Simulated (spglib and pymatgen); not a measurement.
HoOF: a form to analyse

Space group R-3m, hexagonal axes (No. 166); a = 3.7672 Å, b = 3.7672 Å, c = 18.7726 Å, α = 90.00°, β = 90.00°, γ = 120.00°

```tsv
atom	site	symmetry	x	y	z
Ho	6c	3m	0.0000	0.0000	0.2586
O	6c	3m	0.0000	0.0000	0.3787
F	6c	3m	0.0000	0.0000	0.1304
```

Q: List the spots of the zero-order Laue zone for the beam along [210].

A: one of each Friedel pair, out to 0.96 1/Å (kinematic intensities, thin crystal, no double diffraction; above 0.5 % of the strongest):

```
hkl       g (1/Å)  d (Å)  I (%)
--------  -------  -----  -----
003         0.160  6.258    5.4
006         0.320  3.129     94
009         0.479  2.086     18
1 -2 0      0.531  1.884    100
1 -2 3      0.554  1.804    0.8
1 -2 -3     0.554  1.804    0.8
1 -2 6      0.620  1.614     32
1 -2 -6     0.620  1.614     32
0 0 12      0.639  1.564    5.1
1 -2 9      0.715  1.398    8.3
1 -2 -9     0.715  1.398    8.3
0 0 15      0.799  1.252     16
1 -2 12     0.831  1.203    3.2
1 -2 -12    0.831  1.203    3.2
0 0 18      0.959  1.043    5.3
```

The structure is the DFT-relaxed one (GGA, GGA+U or r2SCAN) of Materials Project entry mp-1072114. Analysis: spglib and pymatgen, 0.01 Å.
